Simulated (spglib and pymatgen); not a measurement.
Space group Cmcm (No. 63); a = 4.028 Å, b = 15.220 Å, c = 6.546 Å, α = β = γ = 90.00°

| atom | site | symmetry | x | y | z |
|---|---|---|---|---|---|
| Er | 4c | m2m | 0.0000 | 0.1189 | 0.2500 |
| Al | 4b | 2/m.. | 0.0000 | 0.5000 | 0.0000 |
| Al | 4c | m2m | 0.0000 | 0.0759 | 0.7500 |
| Al | 8f | m.. | 0.0000 | 0.3115 | 0.0529 |
| Ni | 4c | m2m | 0.0000 | 0.2264 | 0.7500 |

All Er atoms are moved by 0.15 Å along [010], the rest is kept.

### Question
What space group results, and how do the sites split?

### Answer
Orthorhombic, point group mm2 (order 4, from 8), Pearson symbol oS24. Sites in one of the equivalent settings:

Space group Amm2 (No. 38); a = 6.546 Å, b = 4.028 Å, c = 15.220 Å, α = 90.00°, β = 90.00°, γ = 90.00°

```csv
atom,site,symmetry,x,y,z
Er,2a,mm2,0.0000,0.0000,0.8910
Er,2b,mm2,0.5000,0.5000,0.6287
Al,4c,.m.,0.2500,0.0000,0.5000
Al,2a,mm2,0.0000,0.0000,0.0759
Al,2b,mm2,0.5000,0.5000,0.4241
Al,4c,.m.,0.1971,0.0000,0.6885
Al,4c,.m.,0.3029,0.0000,0.3115
Ni,2a,mm2,0.0000,0.0000,0.2264
Ni,2b,mm2,0.5000,0.5000,0.2736
```

Structure: Materials Project mp-31183, relaxed with DFT. (spglib and pymatgen; tolerance 0.01 Å.)
